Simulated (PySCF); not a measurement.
Gas-phase reaction: 3 H3SiNH2 + 2 N = 3 H2SiNH + 2 NH3

Energies from PySCF (xtb for GFN2), thermal terms from the rigid-rotor harmonic-oscillator model, ideal gas at 1 bar. † marks an energy on the PBE0/def2-TZVP geometry and frequencies; other levels use their own. CCSD(T) freezes the core. Open shells (unrestricted): N (multiplicity 4); the rest are closed-shell singlets. GFN2 has no spin-polarisation term. B3LYP is the form with VWN-RPA correlation. H3SiNH2, H2SiNH: computed as isolated molecules; such fragments, hydroxides, amides, oligomers or adducts are transient or little studied in the gas. CCSD(T) isn't extrapolated to the basis-set limit; its ΔH°(298 K) is -257.9 kJ in def2-SVP and -334.6 kJ in def2-TZVPP. The harmonic model lacks anharmonicity and excited electronic states, which grow with temperature; levels with a mode under 35 cm⁻¹ are left out. Internal rotation in H3SiNH2 is treated as a harmonic vibration of one conformer, which makes the entropy rough. Warning, large T1 diagnostic: H2SiNH (CCSD(T)/def2-SVP†).

ΔH° and ΔS° at 298 K: B3LYP/def2-TZVP† -413 kJ, 22 J/K; CCSD(T)/def2-SVP† -258 kJ, 22 J/K; GFN2-xTB -1324 kJ, 34 J/K.

Problem. With the heat capacities included, give log10 K (1 bar) at 500, 600, 1000, 1400, 2000 K from B3LYP/def2-TZVP†, CCSD(T)/def2-SVP†, GFN2-xTB.

Solution. 
```
T (K)  B3LYP/def2-TZVP†  CCSD(T)/def2-SVP†  GFN2-xTB
-----  ----------------  -----------------  --------
500                44.2               28.0     140.0
600                37.0               23.4     116.8
1000               22.2               14.0      70.2
1400               15.6                9.8      50.0
2000               10.5                6.5      34.7
```
